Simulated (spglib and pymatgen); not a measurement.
Film: RbNd2CuS4, Cmcm (No. 63), a = 4.0869 Å, b = 14.1158 Å, c = 14.0335 Å, α = β = γ = 90.00°.

Substrate: Al2O3, R-3c, hexagonal axes (No. 167), a = b = 4.8050 Å, c = 13.1162 Å, α = β = 90.00°, γ = 120.00°; face (001).

Problem. How well do low-index faces of RbNd2CuS4 match Al2O3 (001)? Give a small common cell within about 3 % in length and 1 % in angle.

Solution. One answer among several that fit: lattice matching after Zur and McGill, cells up to 250 Å², about 3 % in length and 1 % in angle, strain as put on the film; geometry alone, chemistry at the interface ignored.

| film face | film meshes | substrate meshes | area (Å²) | side 1 (Å) | side 2 (Å) | angle (°) | strain 1 (%) | strain 2 (%) |
|---|---|---|---|---|---|---|---|---|
| (100) | none | – | – | – | – | – | – | – |
| (010) | 2 | 6 | 120.0 | 8.32 | 14.42 | 90.0 | +1.8 | +2.7 |
| (001) | 4 | 6 | 120.0 | 8.32 | 14.42 | 90.0 | +1.8 | +2.1 |
| (110) | none | – | – | – | – | – | – | – |

Al2O3: Coordinates from mp-1143 of the Materials Project (computed, not measured).

The structure is the DFT-relaxed one (GGA, GGA+U or r2SCAN) of Materials Project entry mp-10834. By spglib and pymatgen, symprec 0.01 Å.
